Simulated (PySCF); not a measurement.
Gas-phase reaction: 2 SbH3 + 3 C4H10 (isobutane) ⇌ 2 Sb(CH3)3 + 3 C2H6

Method: PySCF energies plus ideal-gas RRHO corrections (1 bar). † marks an energy on the PBE0/def2-TZVP geometry and frequencies; other levels use their own. MP2 and CCSD(T) freeze the core. All species are closed-shell singlets. B3LYP is the form with VWN-RPA correlation. Sb: scalar-relativistic def2 core potential, no spin-orbit coupling. MP2 isn't extrapolated to the basis-set limit. CCSD(T) isn't extrapolated to the basis-set limit.

```
level               ΔH°(298 K), kJ
------------------  --------------
B3LYP/def2-TZVP†               -74
BLYP/def2-TZVP†                -90
CCSD(T)/def2-SVP†       (withheld)
HF/def2-TZVP†                  -43
MP2/def2-SVP†           (withheld)
PBE/def2-SVP                   -12
PBE/def2-TZVP†                 -74
PBE0/def2-SVP†                  -3
PBE0/def2-TZVP                 -62
LDA/def2-TZVP†          (withheld)
ωB97X-V/def2-TZVP†      (withheld)
```

Some entries are withheld; supply them.


- CCSD(T)/def2-SVP†, ΔH°(298 K), kJ: 31
- MP2/def2-SVP†, ΔH°(298 K), kJ: 7
- LDA/def2-TZVP†, ΔH°(298 K), kJ: -7
- ωB97X-V/def2-TZVP†, ΔH°(298 K), kJ: -54
